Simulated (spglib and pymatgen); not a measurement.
**VCrO3: a form to analyse**

Data:

```xyz
10
Lattice="2.5150 1.4520 4.5500 -2.5150 1.4520 4.5500 0.0000 -2.9041 4.5500" Properties=species:S:1:pos:R:3 pbc="T T T"
V      0.0000     0.0000     4.7948
V      0.0000     0.0000    11.6198
Cr     0.0000     0.0000     2.0487
Cr     0.0000     0.0000     8.8737
O     -0.7520    -1.5694     7.9565
O     -0.9831     1.4359     7.9565
O      1.7351     0.1334     7.9565
O      0.9831    -1.4681     5.6815
O      0.7799     1.5855     5.6815
O     -1.7630    -0.1173     5.6815
```

Question: Find the space group, the conventional cell and the occupied Wyckoff positions.

Answer: Trigonal, point group 3m, Pearson symbol hR10; the primitive cell holds 10 atoms. Sites, in one of the equivalent choices of origin:

Space group R3c, hexagonal axes (No. 161); a = b = 5.0300 Å, c = 13.6500 Å, α = β = 90.00°, γ = 120.00°

| atom | site | symmetry | x | y | z |
|---|---|---|---|---|---|
| V | 6a | 3. | 0.0000 | 0.0000 | 0.1487 |
| Cr | 6a | 3. | 0.0000 | 0.0000 | 0.3499 |
| O | 18b | 1 | 0.3640 | 0.0269 | 0.0838 |

The structure is the DFT-relaxed one (GGA, GGA+U or r2SCAN) of Materials Project entry mp-1216392. By spglib and pymatgen, symprec 0.01 Å.
